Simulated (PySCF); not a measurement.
Gas-phase reaction: 4 BF2 + 3 O2 → 4 BOF + 2 F2O

Method: PySCF energies plus ideal-gas RRHO corrections (1 bar). Table values come from the NASA 1993 polynomials. After a fit of one offset per element over all species, the range-separated, M06-2X, PBE0/def2-QZVP and CCSD(T)/def2-TZVPP enthalpies, where run, lie to one side of the table for BF2 (+92 kJ/mol), BOF (+19 kJ/mol): a fault of the table's entry, another state or a shared error of the levels is possible; this was not checked at source. † marks an energy on the PBE0/def2-TZVP geometry and frequencies; other levels use their own. 6-31G* has spherical d functions here. Open shells (unrestricted): BF2 (multiplicity 2), O2 (multiplicity 3); the rest are closed-shell singlets. B3LYP is the form with VWN-RPA correlation. For this reaction the table lies outside the span of B3LYP, CCSD(T), M06-2X, MP2, PBE0, r2SCAN, ωB97M-V, ωB97X-V in their largest bases here; which side is off was not settled. The table's entry may be an old estimate for BF2, BOF, F2O (not checked at source).

ωB97X-V/def2-TZVP† gives ΔH°(298 K) = -199.5 kJ.

Q: What does B3LYP/6-31G* give, and where does the table lie?

A: B3LYP/6-31G*: -225.3 kJ. Table: 0.9 kJ.
